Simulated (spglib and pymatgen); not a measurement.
```yaml
crystal:
  lattice:
    - [4.28155, 2.47195, 7.45306]
    - [-4.28155, 2.47195, 7.45306]
    - [0.00000, -4.94391, 7.45306]
  atoms:
    - { symbol: Sr, position: [0.58967, 0.58967, 0.58967] }
    - { symbol: Sr, position: [0.41033, 0.41033, 0.41033] }
    - { symbol: Sr, position: [0.91033, 0.91033, 0.91033] }
    - { symbol: Sr, position: [0.08967, 0.08967, 0.08967] }
    - { symbol: Ga, position: [0.55345, 0.75000, 0.94655] }
    - { symbol: Ga, position: [0.44655, 0.25000, 0.05345] }
    - { symbol: Ga, position: [0.94655, 0.55345, 0.75000] }
    - { symbol: Ga, position: [0.05345, 0.44655, 0.25000] }
    - { symbol: Ga, position: [0.75000, 0.94655, 0.55345] }
    - { symbol: Ga, position: [0.25000, 0.05345, 0.44655] }
    - { symbol: Au, position: [0.29490, 0.63445, 0.02491] }
    - { symbol: Au, position: [0.70510, 0.36555, 0.97509] }
    - { symbol: Au, position: [0.02491, 0.29490, 0.63445] }
    - { symbol: Au, position: [0.97509, 0.70510, 0.36555] }
    - { symbol: Au, position: [0.63445, 0.02491, 0.29490] }
    - { symbol: Au, position: [0.36555, 0.97509, 0.70510] }
    - { symbol: Au, position: [0.47509, 0.86555, 0.20510] }
    - { symbol: Au, position: [0.52491, 0.13445, 0.79490] }
    - { symbol: Au, position: [0.86555, 0.20510, 0.47509] }
    - { symbol: Au, position: [0.13445, 0.79490, 0.52491] }
    - { symbol: Au, position: [0.20510, 0.47509, 0.86555] }
    - { symbol: Au, position: [0.79490, 0.52491, 0.13445] }
```

### Question
Compute the reciprocal basis b1, b2, b3 (a_i·b_j = 2π δ_ij).

### Answer
rows in 1/Å:
```
 0.7338   0.4236   0.2810
-0.7338   0.4236   0.2810
 0.0000  -0.8473   0.2810
```

Zone volume 0.5241 Å⁻³.

### Question
Reduce the Γ-centred 4×4×4 Monkhorst–Pack mesh by symmetry and time reversal: how many points are left?

### Answer
13 of 64.

Structure: Materials Project mp-1191197, relaxed with DFT. Worked out with spglib and pymatgen to 0.01 Å.
